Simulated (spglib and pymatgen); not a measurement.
```cif
data_Al3Hf3Pt3
_chemical_formula_sum 'Hf3 Al3 Pt3'
_space_group_name_H-M_alt 'P-62m'
_space_group_IT_number 189
_space_group_name_Hall 'P -6 -2'
_cell_length_a 6.73782
_cell_length_b 6.73782
_cell_length_c 3.96436
_cell_angle_alpha 90.000
_cell_angle_beta 90.000
_cell_angle_gamma 120.000
loop_
_atom_site_label
_atom_site_type_symbol
_atom_site_symmetry_multiplicity
_atom_site_Wyckoff_symbol
_atom_site_fract_x
_atom_site_fract_y
_atom_site_fract_z
_atom_site_occupancy
Hf1 Hf 3 f 0.00000 0.41637 0.00000 1
Al1 Al 3 g 0.24816 0.24816 0.50000 1
Pt1 Pt 2 d 0.33333 0.66667 0.50000 1
Pt2 Pt 1 a 0.00000 0.00000 0.00000 1
```

Q: List the strongest reflections for Cu Kα radiation (λ = 1.54184 Å).

A: Simulated powder pattern, Cu Kα, λ = 1.54184 Å (kinematic, ideal powder, no thermal factors, no anomalous dispersion; the 30 strongest lines at most, above 1 %, up to 2θ = 90°):

```tsv
2θ (°)	d (Å)	I/Imax (%)	hkl
15.18	5.835	7.7	(1 0 -1 0)
22.43	3.964	6.9	(0001)
26.46	3.369	41	(1 1 -2 0)
27.19	3.279	22	(1 0 -1 1)
30.64	2.918	16	(2 0 -2 0)
34.95	2.567	64	(1 1 -2 1)
38.30	2.350	100	(2 0 -2 1)
40.92	2.205	14	(2 1 -3 0)
45.78	1.982	25	(0002)
46.70	1.945	30	(3 0 -3 0)
47.16	1.927	30	(2 1 -3 1)
53.65	1.708	13	(1 1 -2 2)
54.47	1.684	14	(2 2 -4 0)
56.09	1.640	6.2	(2 0 -2 2)
56.90	1.618	12	(3 1 -4 0)
61.93	1.498	16	(3 1 -4 1)
63.06	1.474	7.7	(2 1 -3 2)
67.46	1.388	20	(3 0 -3 2)
68.54	1.369	3.0	(4 0 -4 1)
73.83	1.284	11	(2 2 -4 2)
74.52	1.273	7.4	(4 1 -5 0)
74.87	1.268	22	(3 2 -5 1)
75.90	1.254	11	(3 1 -4 2)
77.61	1.230	6.7	(1 1 -2 3)
78.97	1.212	5.2	(4 1 -5 1)
79.65	1.204	13	(2 0 -2 3)
82.69	1.167	2.6	(5 0 -5 0)
85.70	1.134	5.7	(2 1 -3 3)
86.71	1.123	2.7	(3 3 -6 0)
87.04	1.120	13	(5 0 -5 1)
```

The structure is the DFT-relaxed one (GGA, GGA+U or r2SCAN) of Materials Project entry mp-1181237. Analysis: spglib and pymatgen, 0.01 Å.
